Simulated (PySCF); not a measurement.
CH3BrF2Si. Atoms are numbered in the order given.

```xyz
8

C     -1.5803    -1.6151     0.0000
Si     0.0689    -0.8044     0.0000
F      0.9274    -1.2500     1.2896
F      0.9274    -1.2500    -1.2896
Br    -0.0686     1.3947     0.0000
H     -2.1557    -1.3255     0.8922
H     -2.1557    -1.3255    -0.8922
H     -1.4627    -2.7105     0.0000
```
Charge 0, spin multiplicity 1.

Geometry optimised at r2SCAN-D4/def2-SVP.

Computed with PBE/def2-TZVP in PySCF.

ESP charges are fitted to the potential on shells at 1.4 to 2.0 van der Waals radii. Atomic charges (e):

```json
[
 {"atom": "C1", "meta-Löwdin": "-0.64", "Löwdin": "-0.44", "ESP fit": "-0.70", "IAO": "-0.78"},
 {"atom": "Si2", "meta-Löwdin": "(withheld)", "Löwdin": "-0.33", "ESP fit": "0.62", "IAO": "1.48"},
 {"atom": "F3", "meta-Löwdin": "(withheld)", "Löwdin": "0.04", "ESP fit": "-0.22", "IAO": "-0.50"},
 {"atom": "F4", "meta-Löwdin": "(withheld)", "Löwdin": "0.04", "ESP fit": "-0.22", "IAO": "-0.50"},
 {"atom": "Br5", "meta-Löwdin": "(withheld)", "Löwdin": "0.24", "ESP fit": "-0.12", "IAO": "-0.24"},
 {"atom": "H6", "meta-Löwdin": "0.16", "Löwdin": "0.15", "ESP fit": "0.20", "IAO": "0.18"},
 {"atom": "H7", "meta-Löwdin": "0.16", "Löwdin": "0.15", "ESP fit": "0.20", "IAO": "0.18"},
 {"atom": "H8", "meta-Löwdin": "0.15", "Löwdin": "0.15", "ESP fit": "0.24", "IAO": "0.18"}
]
```

Complete the blanks. (An estimate is asked for; the answer gives what the named calculation found.)


- Si2, meta-Löwdin: 1.35
- F3, meta-Löwdin: -0.47
- F4, meta-Löwdin: -0.47
- Br5, meta-Löwdin: -0.24

Give the Mayer and Wiberg (Löwdin basis) orders of the bonds. (The exact figures need the calculation; the answer reports its results.)


| bond | Mayer | Wiberg |
|---|---|---|
| C1–Si2 | 1.05 | 1.24 |
| Si2–F3 | 1.17 | 1.73 |
| Si2–F4 | 1.17 | 1.73 |
| Si2–Br5 | 1.19 | 1.79 |
| C1–H6 | 0.93 | 0.89 |
| C1–H7 | 0.93 | 0.89 |
| C1–H8 | 0.93 | 0.88 |
